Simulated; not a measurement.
**How many bands does the GW gap of ZrSe2 (1T monolayer) need?**

How do accuracy and time trade against each other in G0W0 on ZrSe2 (1T monolayer)?

Calculated with an electronic-structure code; G0W0 on PBE, plane waves, PAW; PAW set soft_1.

## Step 1: The starting structure

The cell holds 3 atoms: 1 Zr and 2 Se. Its edges and angles: a = 3.764 Å, b = 3.764 Å, c = 29.600 Å, α = 90.0°, β = 90.0°, γ = 120.0°. Vacuum lies along c.

The structure was relaxed with PBE-D3(BJ). The runs that relaxed it are not among those shown. The Coulomb interaction is cut off across the vacuum.

## Step 2: 216 empty bands, screening to 41 eV

G0W0 replaces the xc potential by the self-energy, built once from these orbitals. Only a window of levels is corrected, while the sums run over the empty bands that the input names. This step takes PAW set soft_1 files.

input.yaml

```yaml
crystal:
  lattice:
    - [3.7636575837, 0.0, 0.0]
    - [-1.8818287918, 3.2594230786, 0.0]
    - [0.0, 0.0, 29.6]
  atoms:
    - { symbol: Zr, position: [0.0, 0.0, 0.5] }
    - { symbol: Se, position: [0.3333333333, 0.6666666667, 0.5536515675] }
    - { symbol: Se, position: [0.6666666667, 0.3333333333, 0.4463484325] }
  periodic: [true, true, false]
kpoints:
  mp_grid: { grid: [6, 6, 1] }
hamiltonian:
  xc: pbe
  pseudopotentials: { kind: paw, paw: { folder: soft_1 } }
scf:
  occupations: { method: fixed }
gw:
  n_empty_bands: 216
  ecut_chi: 41
  qp_bands: [v2, c2]
  qp_kpoints: band_edges
  screening: { model: contour_deformation }
```

The run is started by

```console
$ dft run input.yaml --threads 4 --pin off --max-ram 17510MiB --backend cpu --events-out ev --progress --plain --runs-dir out
```

Numbers of over 12 decimals in the logs are rounded to 6 here.

What it wrote:

```text
Engine: dft, aarch64-unknown-linux-gnu
Pseudopotentials: kind: paw
Pseudopotential: Zr, paw, valence charge 12, recommended cutoff 420 eV (normal), soft_1/Zr.paw
Pseudopotential: Se, paw, valence charge 16, recommended cutoff 420 eV (normal), soft_1/Se.paw
Functional definition: PBE
  parameter kappa = 0.804
  parameter beta = 0.066725
  exchange = pbe_x(kappa = kappa, mu = beta*pi^2/3)
  correlation = pbe_c(beta = beta)
Crystal: 3 atoms, lattice volume = 363.114 Å³
Basis set: ecut = 420 eV, 7131 PW (Γ)
Bands: 27, of which v1, the nominal top of the filled ones, is band 22 counted from 1 (21 counted from 0)
Symmetry: 12 space group operations
Space group: P-3m1 (ITA 164), of the structure as read, at distance tolerance 7.1e-5 Å
k-points: 7 of 36
Non-local potential: Zr, projectors of the file, l = 0: 3, l = 1: 2, l = 2: 2, l = 3: 1
Non-local potential: Se, projectors of the file, l = 0: 2, l = 1: 2, l = 2: 3, l = 3: 1
PAW form: soft (Blöchl's): semilocal exchange-correlation on the pseudo side does not see the compensation charge
PAW one-centre angular grid: Zr, 590 points (default); XC on 64 Gauss nodes
PAW one-centre angular grid: Se, 590 points (default); XC on 64 Gauss nodes
Initial density: superposition of atomic densities (neutral atoms: chi_scale 0, normalization atom)
Initial wavefunctions: pseudopotential atomic-orbital guess
Functional: x = pbe(κ = 0.804, μ = 0.219515), c = pbe(β = 0.066725)
SCF iter   1: F=—  HF=-15126.570836 eV  |F-HF|=—  |Δ(HF+E_count)|=         —  Δρ=1.76e-2  dr2=1.74e0  ethr=3.10e-3  ⟨swp⟩=6.7  Hψ=798  notcnv=0  defer=19
preconditioner: auto → Resta (q_TF=auto, 1.919 Å⁻¹)  ε∞=1.9  [insulator: Δε(μ)=1.007 eV  Ē_g=8.386 eV  n_scr=18 (ndim 8)  ℏωp=7.8 eV  f_vac=0.761  ε∞_Penn≈1.9  vacuum switching on, ρ_ref=5.1e-3 e/Å³]
SCF iter   2: F=—  HF=-15126.121053 eV  |F-HF|=—  |Δ(HF+E_count)|=   4.50e-1  Δρ=7.39e-3  dr2=3.37e-1  ethr=3.10e-3  ⟨swp⟩=4.0  Hψ=400  notcnv=0  defer=20
SCF iter   3: F=—  HF=-15126.096905 eV  |F-HF|=—  |Δ(HF+E_count)|=   2.41e-2  Δρ=4.76e-3  dr2=1.53e-1  ethr=7.65e-4  ⟨swp⟩=3.6  Hψ=315  notcnv=0  defer=20
SCF iter   4: F=—  HF=-15126.077705 eV  |F-HF|=—  |Δ(HF+E_count)|=   1.92e-2  Δρ=1.89e-3  dr2=8.83e-3  ethr=3.48e-4  ⟨swp⟩=3.3  Hψ=314  notcnv=0  defer=21
SCF iter   5: F=—  HF=-15126.079249 eV  |F-HF|=—  |Δ(HF+E_count)|=   1.54e-3  Δρ=2.51e-4  dr2=1.55e-4  ethr=2.01e-5  ⟨swp⟩=3.3  Hψ=384  notcnv=0  defer=21
SCF iter   6: F=—  HF=-15126.079323 eV  |F-HF|=—  |Δ(HF+E_count)|=   7.36e-5  Δρ=9.30e-5  dr2=1.50e-5  ethr=3.51e-7  ⟨swp⟩=3.3  Hψ=336  notcnv=0  defer=20
SCF iter   7: F=—  HF=-15126.079336 eV  |F-HF|=—  |Δ(HF+E_count)|=   1.31e-5  Δρ=9.65e-6  dr2=7.22e-7  ethr=3.41e-8  ⟨swp⟩=3.3  Hψ=334  notcnv=0  defer=20
SCF iter   8: F=-15126.079336 eV  HF=-15126.079336 eV  |F-HF|=6.51e-10  |Δ(HF+E_count)|=   1.60e-8  Δρ=2.50e-6  dr2=2.27e-8  ethr=2.27e-10  ⟨swp⟩=16.0  Hψ=1005  notcnv=0
SCF 1 converged in 8 iterations: F = -15126.079336 eV  dr2 = 2.27e-8
  greatest PAW one-centre occupation: 1.000 electrons in one spin orbital (limit 2), on the Se atom at site 2 (counted from 0), in its partial waves of l = 2
NSCF: frozen V_eff on 7 k-points
G₀W₀ screening: q 1/7
[... further progress lines ...]
SCF converged after 8 iterations
Free energy (F): -15126.079336 eV
Harris-Foulkes:  -15126.079336 eV  (|F-HF|=6.51e-10)
Internal energy: -15126.079336 eV  (E = F + TS)
E sigma→0 (E₀):  -15126.079336 eV
Fermi energy:    -5.538266 eV
--- Per-component energies (eV) ---
  E_band       = -1522.487845
  E_kinetic    = 537.204321
  E_local      = -88078.466366  (includes V_loc(G=0)·N_el)
  E_nonlocal   = -636.263312
  E_hartree    = 43744.610675
  E_xc         = -325.814962
  E_vxc        = -364.610077  (∫ρ·V_xc dr)
  E_paw        = -7223.278966  (= ΣΔE_a)
  E_vpaw       = -469.582012  (= ΣTr[D̂ρ^β])
  E_aug_tail   = -0.000783  (compensation charges beyond the density's cutoff)
  E_ewald      = 36855.930058
  E_smearing   = -0.000000  (= −TS)
  E_closure    = -0.000000  (closes the sum)
  Σ components = -15126.079336   (vs F -15126.079336, Δ=0.00e0)
--- Band table (eV; the first three rows and the last of 7) ---
  k-point 0: bands = [... 18 lower, -8.0572, -6.7532, -5.5383, -5.5383, -4.4469, -4.4469, -3.9018, -1.0521, ... 1 higher]
  k-point 1: bands = [... 18 lower, -7.9444, -7.1724, -6.3167, -6.2181, -4.5027, -3.6889, -3.4026, -1.9485, ... 1 higher]
  k-point 2: bands = [... 18 lower, -8.2986, -7.9173, -6.7568, -6.6175, -4.9535, -3.1005, -2.8459, -1.2780, ... 1 higher]
  k-point 6: bands = [... 18 lower, -9.0228, -7.7191, -7.7191, -7.5741, -3.6659, -3.1292, -3.1292, -1.1247, ... 1 higher]
--- G₀W₀: contour deformation, 7 samples at zero and on the imaginary axis and 2 off it, 36 q-points, 216 empty bands' worth ---
  eigenvalues of the whole cell's RPA ε∞ on this k-mesh (on a slab, of 1 + 4πα/V) = 1.1705, 5.7918, 5.7918; static W/v taken at q = 0 is 0.390284
  bands read: the sum over 238 bands ends inside a degenerate multiplet in 1 slot, whose members it reads at an even weight; the widest, k=0: bands 238 to 239 (counted from 1) at 1/2 each
  gw.qp_kpoints: band_edges: 6 of 7 stored k-points solved, in 1 pass; an edge of the gap read off the rows below is read off those points alone
    valence top: of the k-points left out ik 6 came nearest to being solved in a further pass, in band 22 (counted from 1, as in the quasiparticle table): it holds the edge there only if its correction is more favourable than any solved in that band by at least 2.036 eV; those differ by 0.160 eV
    conduction bottom: of the k-points left out ik 6 came nearest to being solved in a further pass, in band 23 (counted from 1, as in the quasiparticle table): it holds the edge there only if its correction is more favourable than any solved in that band by at least 1.472 eV; those differ by 0.130 eV
    ik  band        ε_KS         Σx   Σc(E_QP)       V_xc       Z   E_QP_lin       E_QP  E_QP is
     0    21     -5.5383   -17.4394     1.7015   -15.6842  0.6976    -5.5921    -5.5920  root
     0    22     -5.5383   -17.4394     1.7015   -15.6842  0.6976    -5.5921    -5.5920  root
     0    23     -4.4469   -10.5620    -4.5966   -15.9466  0.6791    -3.5968    -3.6589  root
     0    24     -4.4469   -10.5620    -4.5966   -15.9466  0.6791    -3.5968    -3.6589  root
     1    21     -6.3167   -16.7880     2.1497   -14.4432  0.6838    -6.5143    -6.5118  root
     1    22     -6.2181   -16.7718     1.4816   -15.2306  0.6881    -6.2779    -6.2777  root
     1    23     -4.5027   -10.3045    -4.3542   -15.3876  0.6805    -3.7239    -3.7737  root
     1    24     -3.6889   -11.1090    -4.6044   -16.4785  0.6654    -2.8627    -2.9237  root
     2    21     -6.7568   -17.0707     2.3108   -14.5686  0.6712    -6.9510    -6.9481  root
     2    22     -6.6175   -17.1364     1.9841   -15.0040  0.6822    -6.7673    -6.7659  root
     2    23     -4.9535    -9.9810    -4.0180   -14.6681  0.6876    -4.2463    -4.2844  root
     2    24     -3.1005   -10.8866    -5.4171   -17.1368  0.6503    -2.1940    -2.2674  root
     3    21     -7.0944   -16.9646     2.4713   -14.2444  0.6660    -7.3481    -7.3433  root
     3    22     -6.5984   -17.3942     2.2095   -15.0008  0.6838    -6.7846    -6.7823  root
     3    23     -5.1382   -10.1441    -3.8369   -14.6393  0.6890    -4.4461    -4.4799  root
     3    24     -2.9161   -11.0351    -5.8286   -17.7474  0.6460    -1.9353    -2.0324  root
     4    21     -7.3056   -16.7831     1.9856   -14.6917  0.6644    -7.4120    -7.4114  root
     4    22     -6.4050   -17.2445     2.2268   -14.8408  0.6809    -6.5840    -6.5819  root
     4    23     -4.1657   -10.1429    -4.7303   -15.6130  0.6697    -3.3721    -3.4259  root
     4    24     -3.7791   -10.5080    -4.2039   -15.4026  0.6705    -3.0467    -3.0884  root
     5    21     -7.6340   -17.0164     2.4026   -14.4367  0.6563    -7.8136    -7.8112  root
     5    22     -7.0652   -17.1498     2.4439   -14.4921  0.6667    -7.2827    -7.2790  root
     5    23     -4.2848   -10.4125    -4.2214   -15.3225  0.6762    -3.5505    -3.5962  root
     5    24     -3.1894   -10.5236    -5.1484   -16.4599  0.6542    -2.3389    -2.4015  root
```

Elapsed: 53 s, on 4 threads of Arm Neoverse V2, shared host; peak memory 1.4 GiB; 2.3 min of CPU time.

Numbers from this step:

```yaml
bands_summed: 238
plane_waves_in_the_screening_matrix: 181
q_points_in_the_mesh: 36
g0w0_gap_on_the_mesh: 1.112 eV
k_of_the_valence_top: 0, 0, 0
k_of_the_conduction_bottom: 0, -0.5, 0
starting_gap_on_the_mesh: 0.4001 eV
z_at_the_valence_top: 0.6976
z_at_the_conduction_bottom: 0.6890
least_direct_g0w0_gap_on_the_computed_points: 1.933 eV
```

The gap on the mesh goes from 0.40 eV to 1.11 eV, a correction of +0.71 eV. Between the two edge states, bare exchange in place of the xc potential would open the gap by 6.25 eV, and correlation takes back 5.54 eV.

## Step 3: 535 empty bands, screening to 75 eV

Another rung: the empty bands reach about as high as the screening cutoff, so the two stay in balance.

input.yaml: that of step 2 with these lines changed.

```diff
@@ -17,5 +17,6 @@
   occupations: { method: fixed }
+  convergence: { dr2_threshold: 1.0e-10 }
 gw:
-  n_empty_bands: 216
-  ecut_chi: 41
+  n_empty_bands: 535
+  ecut_chi: 75.0
   qp_bands: [v2, c2]
```

What it wrote:

```text
[...]
Crystal: 3 atoms, lattice volume = 363.114 Å³
Basis set: ecut = 420 eV, 7131 PW (Γ)
Bands: 27, of which v1, the nominal top of the filled ones, is band 22 counted from 1 (21 counted from 0)
[... 1 set-up line left out ...]
[...]
k-points: 7 of 36
[...]
SCF iter   1: F=—  HF=-15126.570836 eV  |F-HF|=—  |Δ(HF+E_count)|=         —  Δρ=1.76e-2  dr2=1.74e0  ethr=3.10e-3  ⟨swp⟩=6.7  Hψ=798  notcnv=0  defer=19
[...]
SCF iter  10: F=-15126.079336 eV  HF=-15126.079336 eV  |F-HF|=7.28e-12  |Δ(HF+E_count)|=  1.02e-10  Δρ=3.97e-8  dr2=3.08e-12  ethr=1.00e-12  ⟨swp⟩=16.3  Hψ=1025  notcnv=0
SCF 1 converged in 10 iterations: F = -15126.079336 eV  dr2 = 3.08e-12
[...]
NSCF: frozen V_eff on 7 k-points
G₀W₀ screening: q 1/7
[... further progress lines ...]
SCF converged after 10 iterations
Free energy (F): -15126.079336 eV
[...]
Internal energy: -15126.079336 eV  (E = F + TS)
E sigma→0 (E₀):  -15126.079336 eV
Fermi energy:    -5.538258 eV
[...]
--- Band table (eV; the first three rows and the last of 7) ---
  k-point 0: bands = [... 18 lower, -8.0573, -6.7532, -5.5383, -5.5383, -4.4470, -4.4470, -3.9018, -1.0521, ... 1 higher]
  k-point 1: bands = [... 18 lower, -7.9444, -7.1724, -6.3167, -6.2181, -4.5027, -3.6889, -3.4027, -1.9485, ... 1 higher]
  k-point 2: bands = [... 18 lower, -8.2986, -7.9174, -6.7568, -6.6175, -4.9535, -3.1006, -2.8459, -1.2781, ... 1 higher]
  k-point 6: bands = [... 18 lower, -9.0228, -7.7191, -7.7191, -7.5741, -3.6659, -3.1293, -3.1293, -1.1247, ... 1 higher]
[...]
0    21     -5.5383   -17.4394     1.4107   -15.6842  0.6909    -5.8906    -5.8827  root
     0    22     -5.5383   -17.4394     1.4107   -15.6842  0.6909    -5.8906    -5.8827  root
     0    23     -4.4470   -10.5621    -4.8125   -15.9466  0.6737    -3.8477    -3.8749  root
     0    24     -4.4470   -10.5621    -4.8125   -15.9466  0.6737    -3.8477    -3.8749  root
     1    21     -6.3167   -16.7880     1.9111   -14.4432  0.6773    -6.7647    -6.7503  root
     1    22     -6.2181   -16.7717     1.2201   -15.2306  0.6818    -6.5461    -6.5392  root
     1    23     -4.5027   -10.3046    -4.5648   -15.3877  0.6757    -3.9631    -3.9844  root
     1    24     -3.6889   -11.1091    -4.8402   -16.4785  0.6600    -3.1346    -3.1596  root
[...]
5    21     -7.6340   -17.0164     2.1860   -14.4367  0.6520    -8.0396    -8.0277  root
     5    22     -7.0652   -17.1498     2.2218   -14.4921  0.6606    -7.5183    -7.5010  root
     5    23     -4.2848   -10.4125    -4.4357   -15.3226  0.6707    -3.7918    -3.8104  root
     5    24     -3.1895   -10.5236    -5.3752   -16.4600  0.6481    -2.6033    -2.6284  root
```

The job ended after 3.9 min (4 threads; peak memory 3.6 GiB; 12 min of CPU time).

This step gave:

```yaml
bands_summed: 557
plane_waves_in_the_screening_matrix: 551
q_points_in_the_mesh: 36
g0w0_gap_on_the_mesh: 1.203 eV
k_of_the_valence_top: 0, 0, 0
k_of_the_conduction_bottom: 0, -0.5, 0
starting_gap_on_the_mesh: 0.4000 eV
z_at_the_valence_top: 0.6909
z_at_the_conduction_bottom: 0.6844
least_direct_g0w0_gap_on_the_computed_points: 2.008 eV
```

Against the run with 6×6×1 mesh, 216 empty bands, screening to 41 eV, PAW set soft_1 files, the gap moves by +0.09 eV.

## Step 4: Side by side

Times are wall times on 4 threads of Arm Neoverse V2, shared host. The host was busy with other work, so they are no guide to cost.

```tsv
mesh	files	frequency	bands summed	cutoff (eV)	start (eV)	G0W0 (eV)	time	host memory (GiB)
6×6×1	PAW set soft_1	contour deformation	238	41	0.400	1.112	53 s	1.4
6×6×1	PAW set soft_1	contour deformation	557	75	0.400	1.203	3.9 min	3.6
```

How the two edges are built up, in eV (the quasiparticle level is the starting level plus Σx plus Σc less Vxc):

```tsv
run	edge	start	Σx	Σc	Vxc	Z	QP
238 bands	valence top	-5.54	-17.44	1.70	-15.68	0.70	-5.59
238 bands	conduction bottom	-5.14	-10.14	-3.84	-14.64	0.69	-4.48
557 bands	valence top	-5.54	-17.44	1.41	-15.68	0.69	-5.88
557 bands	conduction bottom	-5.14	-10.14	-4.04	-14.64	0.68	-4.68
```

## Step 5: Outcome

```
238 bands, 41 eV                    : 1.112 eV
557 bands, 75 eV                    : 1.203 eV
estimated limit in bands and cutoff : 1.27 eV
mesh and start                      : 6×6×1, PBE
```

**Reading.** A line in one over the bands through the two rungs gives 1.27 eV, +0.07 eV from the top rung; with two points alone it is an unchecked estimate. The rungs stand 0.16 eV (238 bands) and 0.07 eV (557 bands) from it. From 238 to 557 bands the gap moves by +0.09 eV while the time grows 4.5-fold. Σc changes by −0.29 eV at the valence top and −0.20 eV at the conduction bottom, so the levels themselves move more than the gap between them. The mesh in the plane is coarse for a sheet; gap and any exciton binding can still move on denser ones. The many-body steps are scalar-relativistic: spin-orbit coupling is not in them.

[Paths, hosts, dates, memory and timing lines, banners, echoed tables and standing remarks are left out of the program output.]

[Logs are printed without paths, hosts, clocks, repeated set-up lines and the standing remarks that a program may print on its own settings, such as how far it seeks lower states.]

[Runs of the session that timed out or met a known fault of the program may be left out.]

[Cells called generated may have been cut or substituted from an entry of the Crystallography Open Database or the Materials Project.]

[Hosts, paths, dates, database ids (printed as entryN), source tags and the programs' standing remarks are cut or masked in the printed files.]
